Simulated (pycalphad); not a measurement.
An equivalent pycalphad script:

```python
from pycalphad import Database, equilibrium, calculate, variables as v
import numpy as np
db = Database('COST507.tdb')
comps = ['MG', 'CU', 'ZN', 'VA']
phases = ['BCC_B2', 'CUMG2', 'CUZN_GAMMA', 'FCC_A1', 'HCP_A3', 'HCP_ZN', 'LAVES_C14', 'LAVES_C15', 'LAVES_C36', 'LIQUID', 'MG2ZN11', 'MG2ZN3', 'MG7ZN3', 'MGZN', 'MGZN2']
eq = equilibrium(db, comps, phases, {v.X('CU'): 0.0139, v.X('ZN'): 0.006, v.T: np.arange(1050, 349, -20), v.P: 101325, v.N: 1}, output=['HM', 'SM'])
```

Source of the numbers: pycalphad with the COST 507 light-alloy database (1999); pressure 1 atm. The data set is of 1999 and partly superseded. Phase fractions are per mole of atoms. Kinetics are ignored, which matters at the lower temperatures.

Results at three of the temperatures:

```
T = 1010.00 K, P = 101325 Pa, N = 1 mol of atoms
G = -49204 J/mol, H = 28726 J/mol, S = 77.16 J/(mol K)  (SER reference)
chemical potentials (J/mol): Mg -48045, Cu -103312, Zn -113223
phase             fraction      x(Mg)      x(Cu)      x(Zn)
LIQUID              1.0000     0.9801     0.0139     0.0060
```

```
T = 650.00 K, P = 101325 Pa, N = 1 mol of atoms
G = -25875 J/mol, H = 9002 J/mol, S = 53.66 J/(mol K)  (SER reference)
chemical potentials (J/mol): Mg -25295, Cu -52840, Zn -58106
phase             fraction      x(Mg)      x(Cu)      x(Zn)
HCP_A3              0.9588     0.9960   0.000128     0.0038
CUMG2               0.0342     0.6667     0.3333       none
LAVES_C15           0.0071     0.3365     0.3373     0.3262
```

```
T = 410.00 K, P = 101325 Pa, N = 1 mol of atoms
G = -14432 J/mol, H = 2350 J/mol, S = 40.93 J/(mol K)  (SER reference)
chemical potentials (J/mol): Mg -13873, Cu -41909, Zn -42201
phase             fraction      x(Mg)      x(Cu)      x(Zn)
HCP_A3              0.9572     0.9994   4.56e-07   0.000576
CUMG2               0.0275     0.6667     0.3333       none
LAVES_C15           0.0153     0.3334     0.3098     0.3568
```

Changes of the phase set, refined by bisection:

| T (°C) | phases above | phases below |
|---|---|---|
| 633.5 | liquid | hcp + liquid |
| 464.0 | hcp + liquid | CUMG2 + hcp + liquid |
| 440.4 | CUMG2 + hcp + liquid | CUMG2 + hcp + LAVES_C15 |

Database names, with the compositions (at.%) that they take in these runs: CUMG2: Mg 67 Cu 33; LAVES_C15: Zn 32-36 Mg 33 Cu 30-34. HCP_A3 is hcp. An entry "none" or "no" means that the model of the phase leaves that element out.
